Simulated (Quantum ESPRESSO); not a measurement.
## VOs: orders under volume

Aim: follow moments and order energies of VOs with volume.

Calculated with Quantum ESPRESSO 7.5; PBE; plane waves with GBRV 1.5 PBE potentials, no spin-orbit coupling.

Report form: the programs' logs are mostly left out.

### 1. The starting structure

It takes space group Pm-3m (No. 221, cubic). The conventional cell has a = 3.017 Å, b = 3.017 Å, c = 3.017 Å, α = 90.00°, β = 90.00°, γ = 90.00°. Nearest to V lie 8 Os at 2.61 Å. Nearest to Os lie 8 V at 2.61 Å. Farther neighbours are not listed.

The cell comes from Materials Project 2023-11-01, a database of computed structures, and need not be the stable phase.

### 2. Volume 0.8, ferro ++

All lengths scale alike; the factor is that of the volume. Atoms keep their fractional places. Seeded atoms are those given a starting moment.

ASE passes magmoms on as starting_magnetization. pw.x reads values of 1 or more as Bohr magnetons; where all are smaller, it reads them as fractions of the valence charge.

Input file pw.py:

```python
from ase import Atoms
from ase.calculators.espresso import Espresso, EspressoProfile

atoms = Atoms(['V', 'Os'],
    cell=[[2.80033886, 0.0, 0.0],
         [0.0, 2.80033886, 0.0],
         [0.0, 0.0, 2.80033886]],
    scaled_positions=[[0.0, 0.0, 0.0],
         [0.5, 0.5, 0.5]],
    pbc=True,
    magmoms=[1.5, 1.0])
input_data = {
    'control': {'calculation': 'scf', 'prefix': 'pwscf', 'outdir': './tmp', 'disk_io': 'nowf', 'tprnfor': True, 'tstress': True},
    'system': {'ecutwfc': 40.0, 'ecutrho': 280.0, 'nbnd': 23, 'occupations': 'smearing', 'smearing': 'fd', 'degauss': 0.00734986, 'nspin': 2},
    'electrons': {'conv_thr': 4e-09, 'electron_maxstep': 150, 'mixing_beta': 0.3},
}
atoms.calc = Espresso(
    profile=EspressoProfile(command='mpirun -n 2 pw.x -nk 2', pseudo_dir='pseudo'),
    pseudopotentials={'V': 'v_pbe_v1.4.uspp.F.UPF', 'Os': 'os_pbe_v1.2.uspp.F.UPF'},
    input_data=input_data,
    kpts=(10, 10, 10),
    koffset=(0, 0, 0))
atoms.get_potential_energy()
energy = atoms.calc.results['free_energy']
print(f'free energy: {energy:.6f} eV')
print('site moments (muB):', atoms.get_magnetic_moments().round(3))
```

The run is started by

```bash
$ OMP_NUM_THREADS=1 python3 pw.py > pw.log
```

Wall time 36 s (2 MPI ranks of Intel Xeon Platinum 8259CL at 2.50GHz (Skylake/Cascade Lake), shared host); peak memory 0.33 GiB; 70 s of CPU time.

Spin moment in the atom's sphere by atom:

```csv
atom,spin moment in the atom's sphere (μB)
V1,0.0002
Os2,0.0000
```

Numbers from this step:

```yaml
smearing_term_ts: 0.06527 eV
pressure: 106.3 GPa
magnetization: 0 μB
absolute_magnetization: 0 μB
final_state: non-magnetic
```

### 3. Volume 0.8, antiferro q=(0,0,1/2) +-+-

The wavevector q is in fractions of the reciprocal vectors of the crystal's primitive cell, as the cells of these inputs are built from it; moments change sign between cells as cos(2π q·R).

Input file pw.py:

```python
from ase import Atoms
from ase.calculators.espresso import Espresso, EspressoProfile

atoms = Atoms(['V', 'V', 'Os', 'Os'],
    cell=[[2.80033886, 0.0, 0.0],
         [0.0, 2.80033886, 0.0],
         [0.0, 0.0, 5.60067772]],
    scaled_positions=[[0.0, 0.0, 0.0],
         [0.0, 0.0, 0.5],
         [0.5, 0.5, 0.25],
         [0.5, 0.5, 0.75]],
    pbc=True,
    magmoms=[1.5, -1.5, 1.0, -1.0])
input_data = {
    'control': {'calculation': 'scf', 'prefix': 'pwscf', 'outdir': './tmp', 'disk_io': 'nowf', 'tprnfor': True, 'tstress': True},
    'system': {'ecutwfc': 40.0, 'ecutrho': 280.0, 'nbnd': 38, 'occupations': 'smearing', 'smearing': 'fd', 'degauss': 0.00734986, 'nspin': 2},
    'electrons': {'conv_thr': 8e-09, 'electron_maxstep': 150, 'mixing_beta': 0.3},
}
atoms.calc = Espresso(
    profile=EspressoProfile(command='mpirun -n 2 pw.x -nk 2', pseudo_dir='pseudo'),
    pseudopotentials={'V': 'v_pbe_v1.4.uspp.F.UPF', 'Os': 'os_pbe_v1.2.uspp.F.UPF'},
    input_data=input_data,
    kpts=(10, 10, 5),
    koffset=(0, 0, 0))
atoms.get_potential_energy()
energy = atoms.calc.results['free_energy']
print(f'free energy: {energy:.6f} eV')
print('site moments (muB):', atoms.get_magnetic_moments().round(3))
```

Input file espresso.pwi:

```
&CONTROL
   calculation      = 'scf'
   tstress          = .true.
   tprnfor          = .true.
   outdir           = './tmp'
   prefix           = 'pwscf'
   disk_io          = 'nowf'
   pseudo_dir       = 'pseudo'
/
&SYSTEM
   nbnd             = 38
   ecutwfc          = 40.0
   ecutrho          = 280.0
   occupations      = 'smearing'
   degauss          = 0.00734986
   smearing         = 'fd'
   nspin            = 2
   starting_magnetization(1) = 1.5
   starting_magnetization(2) = -1.5
   starting_magnetization(3) = 1.0
   starting_magnetization(4) = -1.0
   ntyp             = 4
   nat              = 4
   ibrav            = 0
/
&ELECTRONS
   electron_maxstep = 150
   conv_thr         = 8e-09
   mixing_beta      = 0.3
/
&IONS
/
&CELL
/
&FCP
/
&RISM
/
ATOMIC_SPECIES
V  50.9415 v_pbe_v1.4.uspp.F.UPF
V1 50.9415 v_pbe_v1.4.uspp.F.UPF
Os  190.23 os_pbe_v1.2.uspp.F.UPF
Os1 190.23 os_pbe_v1.2.uspp.F.UPF

K_POINTS automatic
10 10 5  0 0 0

CELL_PARAMETERS angstrom
2.80033886000000 0.00000000000000 0.00000000000000
0.00000000000000 2.80033886000000 0.00000000000000
0.00000000000000 0.00000000000000 5.60067772000000

ATOMIC_POSITIONS angstrom
V  0.0000000000 0.0000000000 0.0000000000  
V1 0.0000000000 0.0000000000 2.8003388600  
Os  1.4001694300 1.4001694300 1.4001694300  
Os1 1.4001694300 1.4001694300 4.2005082900
```

The run is started by

```bash
$ OMP_NUM_THREADS=1 python3 pw.py > pw.log
```

Wall time 2.4 min (2 MPI ranks); peak memory 0.6 GiB; 4.8 min of CPU time.

Spin moment in the atom's sphere by atom:

```csv
atom,spin moment in the atom's sphere (μB)
V1,-0.0001
V2,0.0000
Os3,0.0000
Os4,0.0000
```

This step gave:

| Item | Value |
| --- | --- |
| smearing term TS | 0.1305 eV |
| pressure | 106.3 GPa |
| magnetization | 0 μB |
| absolute magnetization | 0 μB |
| final state | non-magnetic |

### 4. Volume 0.8, no spin polarisation

Input file pw.py:

```python
from ase import Atoms
from ase.calculators.espresso import Espresso, EspressoProfile

atoms = Atoms(['V', 'Os'],
    cell=[[2.80033886, 0.0, 0.0],
         [0.0, 2.80033886, 0.0],
         [0.0, 0.0, 2.80033886]],
    scaled_positions=[[0.0, 0.0, 0.0],
         [0.5, 0.5, 0.5]],
    pbc=True)
input_data = {
    'control': {'calculation': 'scf', 'prefix': 'pwscf', 'outdir': './tmp', 'disk_io': 'nowf', 'tprnfor': True, 'tstress': True},
    'system': {'ecutwfc': 40.0, 'ecutrho': 280.0, 'nbnd': 21, 'occupations': 'smearing', 'smearing': 'fd', 'degauss': 0.00734986},
    'electrons': {'conv_thr': 4e-09, 'electron_maxstep': 150, 'mixing_beta': 0.3},
}
atoms.calc = Espresso(
    profile=EspressoProfile(command='mpirun -n 2 pw.x -nk 2', pseudo_dir='pseudo'),
    pseudopotentials={'V': 'v_pbe_v1.4.uspp.F.UPF', 'Os': 'os_pbe_v1.2.uspp.F.UPF'},
    input_data=input_data,
    kpts=(10, 10, 10),
    koffset=(0, 0, 0))
atoms.get_potential_energy()
energy = atoms.calc.results['free_energy']
print(f'free energy: {energy:.6f} eV')
```

The run is started by

```bash
$ OMP_NUM_THREADS=1 python3 pw.py > pw.log
```

Elapsed: 13 s, on 2 MPI ranks; peak memory 0.31 GiB; 25 s of CPU time.

Numbers from this step:

```yaml
smearing_term_ts: 0.06527 eV
pressure: 106.3 GPa
final_state: non-magnetic (no spin polarisation)
```

### 5. Volume 1.16, ferro ++

Input file pw.py:

```python
from ase import Atoms
from ase.calculators.espresso import Espresso, EspressoProfile

atoms = Atoms(['V', 'Os'],
    cell=[[3.16956689, 0.0, 0.0],
         [0.0, 3.16956689, 0.0],
         [0.0, 0.0, 3.16956689]],
    scaled_positions=[[0.0, 0.0, 0.0],
         [0.5, 0.5, 0.5]],
    pbc=True,
    magmoms=[1.5, 1.0])
input_data = {
    'control': {'calculation': 'scf', 'prefix': 'pwscf', 'outdir': './tmp', 'disk_io': 'nowf', 'tprnfor': True, 'tstress': True},
    'system': {'ecutwfc': 40.0, 'ecutrho': 280.0, 'nbnd': 23, 'occupations': 'smearing', 'smearing': 'fd', 'degauss': 0.00734986, 'nspin': 2},
    'electrons': {'conv_thr': 4e-09, 'electron_maxstep': 150, 'mixing_beta': 0.3},
}
atoms.calc = Espresso(
    profile=EspressoProfile(command='mpirun -n 2 pw.x -nk 2', pseudo_dir='pseudo'),
    pseudopotentials={'V': 'v_pbe_v1.4.uspp.F.UPF', 'Os': 'os_pbe_v1.2.uspp.F.UPF'},
    input_data=input_data,
    kpts=(10, 10, 10),
    koffset=(0, 0, 0))
atoms.get_potential_energy()
energy = atoms.calc.results['free_energy']
print(f'free energy: {energy:.6f} eV')
print('site moments (muB):', atoms.get_magnetic_moments().round(3))
```

The run is started by

```bash
$ OMP_NUM_THREADS=1 python3 pw.py > pw.log
```

Elapsed: 33 s, on 2 MPI ranks; peak memory 0.44 GiB; 66 s of CPU time.

Numbers from this step:

```
smearing term TS       : 0.08623 eV
pressure               : -29.24 GPa
magnetization          : 0.654 μB
absolute magnetization : 0.864 μB
final state            : ferromagnetic
largest moment         : 0.6920 μB
```

The typed signs were not kept.

### 6. Trends

The runs not shown differ from these in the moved quantity alone.

States, by row:

```csv
volume,ferro ++,"antiferro q=(0,0,1/2) +-+-",no spin polarisation
0.8,non-magnetic,non-magnetic,non-magnetic
0.86,non-magnetic,non-magnetic,non-magnetic
0.92,non-magnetic,non-magnetic,non-magnetic
0.96,non-magnetic,non-magnetic,non-magnetic
1,non-magnetic,non-magnetic,non-magnetic
1.05,non-magnetic,non-magnetic,non-magnetic
1.1,ferromagnetic,non-magnetic,non-magnetic
1.16,ferromagnetic,ferromagnetic,non-magnetic
```

Largest site moment against volume:

```csv
volume (factor),ferro ++ (μB),"antiferro q=(0,0,1/2) +-+- (μB)"
0.800,2.1e-4,7.6e-5
0.860,1.7e-4,1.3e-4
0.920,4.5e-4,1.2e-4
0.960,3.2e-4,3.5e-4
1.000,4.1e-4,3.8e-4
1.050,0.0367,3.9e-4
1.100,0.438,0.00213
1.160,0.692,0.692
```

The energy less that of the parallel start by volume; values in meV a seeded atom:

```csv
volume (factor),"antiferro q=(0,0,1/2) +-+-",no spin polarisation
0.800,-6.5e-6,-0.0193
0.860,-0.00159,-0.0195
0.920,-0.00159,-0.0198
0.960,0.00160,-0.0199
1.000,1.0e-6,-0.0200
1.050,-0.00306,-0.0216
1.100,0.671,0.649
1.160,-0.00162,3.75
```

Table of energy over the lowest by volume; values in meV an atom:

```csv
volume (factor),ferro ++,"antiferro q=(0,0,1/2) +-+-",no spin polarisation
0.800,755,755,755
0.860,329,329,329
0.920,97.6,97.6,97.6
0.960,23.9,23.9,23.9
1.000,0.0200,0.0200,0
1.050,25.4,25.3,25.3
1.100,97.5,98.2,98.1
1.160,228,228,232
```

### 7. Outcome

```yaml
moment_parallel_start: 1.7e-4 to 0.692 μB
states_met_from_these_starts: ferromagnetic and non-magnetic
```

**Reading.** The parallel start holds a moment of 0.15 μB or more only at 1.1 and 1.16. Some or all runs of the second start lost their moments or typed signs, and their energies are those of the state reached. The largest moment of the start antiferro q=(0,0,1/2) +-+- lies between 7.6e-5 and 0.692 μB. Energies are free energies at an electronic temperature of 1160 K, which lowers moments and differences where the moments are itinerant.

[Logs and program files are shortened in this print: banners, set-up blocks, solver, clock and traceback lines can be left out without a mark of their own.]

[Logs are printed without paths, hosts, clocks, repeated set-up lines and the standing remarks that a program may print on its own settings, such as how far it seeks lower states.]

[Hosts, paths, dates, database ids (printed as entryN), source tags and the programs' standing remarks are cut or masked in the printed files.]

[Where a cell is said to come from a database of computed structures, the database is the Materials Project.]
